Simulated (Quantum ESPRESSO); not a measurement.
# KNbSe2: field gradients at the nuclei

```yaml
crystal:
  lattice:
    - [3.63703, 0.00000, 0.00000]
    - [-1.81851, 3.14976, 0.00000]
    - [0.00000, 0.00000, 16.36843]
  atoms:
    - { symbol: K, position: [0.00000, 0.00000, 0.50000] }
    - { symbol: K, position: [0.00000, 0.00000, 0.00000] }
    - { symbol: Nb, position: [0.00000, 0.00000, 0.75000] }
    - { symbol: Nb, position: [0.00000, 0.00000, 0.25000] }
    - { symbol: Se, position: [0.66667, 0.33333, 0.65044] }
    - { symbol: Se, position: [0.33333, 0.66667, 0.34956] }
    - { symbol: Se, position: [0.33333, 0.66667, 0.15044] }
    - { symbol: Se, position: [0.66667, 0.33333, 0.84956] }
```
The geometry is a computed Materials Project entry, not a measured one. It is KNbSe2 in P6₃/mmc; whether this form has been observed was not checked. Stability against distortions was not tested. Forces on the atoms reach 0.11 eV/Å at this level. The run has no spin polarisation.

Principal values are ordered |Vxx| ≤ |Vyy| ≤ |Vzz|, η = (Vxx − Vyy)/Vzz, and C_Q = eQVzz/h is given by its size. Cores are frozen. Against all-electron runs on small test molecules, this scheme's |Vzz| missed by +10 % on K. Nb, Se had no test against all-electron runs. Static lattice: thermal averaging is not included.

Quadrupole moments taken as inputs (sizes, barn, from the tables of PySCF and pymatgen): ³⁹K 0.0585, ⁹³Nb 0.32.

Task: What do the calculations give at each independent site (field gradients by a PBE PAW density (pw.x of a modified build of Quantum ESPRESSO, JTH datasets) with the all-electron reconstruction of Petrilli and co-workers, 20 Ha, k-mesh 7×7×2 through Γ)?

Result: 
```csv
site,site symmetry,Vzz (a.u.),η_Q,∣C_Q∣ (MHz)
"K (atoms 1, 2)",-3m,-0.389,0.00,5.35 (³⁹K)
"Nb (atoms 3, 4)",-6m2,-0.448,0.00,33.7 (⁹³Nb)
"Se (atoms 5, 6, 7, 8)",3m,-0.339,0.00,–
```
